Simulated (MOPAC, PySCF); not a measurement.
CH2S, SMILES `S[CH]` (lower singlet; H–C–S–H torsion 0°), neutral singlet in the gas phase. This singlet lies 0.81 eV below the relaxed triplet at the level composite: frozen-core CCSD(T) with HF/cc-pVQZ and the correlation energy extrapolated as X^-3 from cc-pVTZ and cc-pVQZ, plus CCSDT(Q) minus CCSD(T) in cc-pVDZ // PBE0-D3(BJ)/def2-TZVP (unnamed code).

Z-matrix (Å, degrees):
```
S
C 1 1.6203
H 2 1.0975 1 112.49
H 1 1.3810 2 110.44 3 -0.02
```
Charge 0, multiplicity 1.

All levels are single points at this geometry (PBE0-D3(BJ)/def2-TZVP); Pople sets use spherical d functions. Orbital energies aren't observables, and empty levels follow the basis.

SVWN5/6-31G* in PySCF gives gap (eV) = 1.88.

Estimate the gap (eV) from each of these levels: PBE0-D3(BJ)/def2-TZVP in PySCF; B3LYP/3-21G in PySCF; B3LYP/6-311+G** in PySCF; B3LYP/6-31G* in PySCF; B3LYP/LANL2DZ in PySCF; PBE/6-31G* in PySCF; HF/3-21G in PySCF; HF/6-31G* in PySCF; HF/STO-3G in PySCF; AM1 in MOPAC; PM3 in MOPAC; PM6 in MOPAC.


```
level                           gap (eV)
------------------------------  --------
PBE0-D3(BJ)/def2-TZVP in PySCF      4.54
B3LYP/3-21G in PySCF                3.85
B3LYP/6-311+G** in PySCF            4.08
B3LYP/6-31G* in PySCF               4.16
B3LYP/LANL2DZ in PySCF              3.77
PBE/6-31G* in PySCF                 2.08
HF/3-21G in PySCF                  12.29
HF/6-31G* in PySCF                 12.46
HF/STO-3G in PySCF                 14.46
AM1 in MOPAC                        9.17
PM3 in MOPAC                        8.37
PM6 in MOPAC                        9.45
```
